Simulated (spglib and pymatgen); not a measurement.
Space group Cmce (No. 64); a = 18.5469 Å, b = 8.1442 Å, c = 8.1451 Å, α = 90.00°, β = 90.00°, γ = 90.00°

| atom | site | symmetry | x | y | z |
|---|---|---|---|---|---|
| Y | 4a | 2/m.. | 0.0000 | 0.0000 | 0.0000 |
| Y | 8e | .2. | 0.2500 | 0.2464 | 0.2500 |
| Si | 8d | 2.. | 0.2953 | 0.0000 | 0.0000 |
| Si | 8f | m.. | 0.0000 | 0.1668 | 0.3333 |
| Si | 16g | 1 | 0.1171 | 0.4939 | 0.2285 |
| Si | 16g | 1 | 0.1171 | 0.2710 | 0.0070 |
| Ru | 8d | 2.. | 0.1690 | 0.0000 | 0.0000 |
| Ru | 8f | m.. | 0.0000 | 0.3725 | 0.1274 |

Task: List the spots of the zero-order Laue zone for the beam along [211].

Result: one of each Friedel pair, out to 0.55 1/Å (kinematic intensities, thin crystal, no double diffraction; above 0.5 % of the strongest):

```json
[
 {"hkl": "0 2 -2", "g (1/Å)": "0.347", "d (Å)": "2.880", "I (%)": "39"},
 {"hkl": "2 -2 -2", "g (1/Å)": "0.364", "d (Å)": "2.750", "I (%)": "64"},
 {"hkl": "1 1 -3", "g (1/Å)": "0.392", "d (Å)": "2.551", "I (%)": "81"},
 {"hkl": "1 -3 1", "g (1/Å)": "0.392", "d (Å)": "2.551", "I (%)": "80"},
 {"hkl": "2 0 -4", "g (1/Å)": "0.503", "d (Å)": "1.989", "I (%)": "100"},
 {"hkl": "2 -4 0", "g (1/Å)": "0.503", "d (Å)": "1.989", "I (%)": "100"},
 {"hkl": "3 -3 -3", "g (1/Å)": "0.545", "d (Å)": "1.833", "I (%)": "38"}
]
```

Coordinates from mp-1201499 of the Materials Project (computed, not measured). By spglib and pymatgen, symprec 0.01 Å.
